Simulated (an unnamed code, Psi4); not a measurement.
The unnamed-code input:
Input for the unnamed code:
```yaml
crystal:
  periodic: [false, false, false]
  atoms:
    - {symbol: Cl, position_ang: [2.00365584, -1.98281306, 0.40230230]}
    - {symbol: Si, position_ang: [1.45854084, -0.23801100, -0.60294710]}
    - {symbol: Cl, position_ang: [2.52260769, 1.26642495, 0.37503303]}
    - {symbol: Si, position_ang: [-0.71568599, 0.11546027, 0.13756607]}
    - {symbol: Cl, position_ang: [-2.36389574, 0.39125038, 1.63251723]}
    - {symbol: Cl, position_ang: [-1.19921545, 1.84676926, -0.97595558]}
    - {symbol: Cl, position_ang: [-1.71731132, -1.39710933, -0.94873129]}
    - {symbol: H, position_ang: [2.42073467, -0.40116737, -1.73248226]}
basis:
  gaussian:
    orbitals: STO-3G
hamiltonian:
  xc: pbe
total_charge: -1
magnetization: {spin_polarized: true, initial_magnetization: 1}
accuracy: high
```

Question: Give the equivalent Psi4 input.

Answer: One answer among several that fit: 
```
memory 2 GB

molecule {
-1 2
Cl    2.00365584   -1.98281306    0.40230230
Si    1.45854084   -0.23801100   -0.60294710
Cl    2.52260769    1.26642495    0.37503303
Si   -0.71568599    0.11546027    0.13756607
Cl   -2.36389574    0.39125038    1.63251723
Cl   -1.19921545    1.84676926   -0.97595558
Cl   -1.71731132   -1.39710933   -0.94873129
H     2.42073467   -0.40116737   -1.73248226
}

set {
  basis sto-3g
  reference uks
  scf_type pk
  puream true
  d_convergence 1e-8
  dft_radial_points 99
  dft_spherical_points 590
}

energy('pbe')
print_variables()
```

Both were run: the unnamed code gave -2847.693740 Eh and Psi4 -2847.693742 Eh, 0.002 mEh apart.
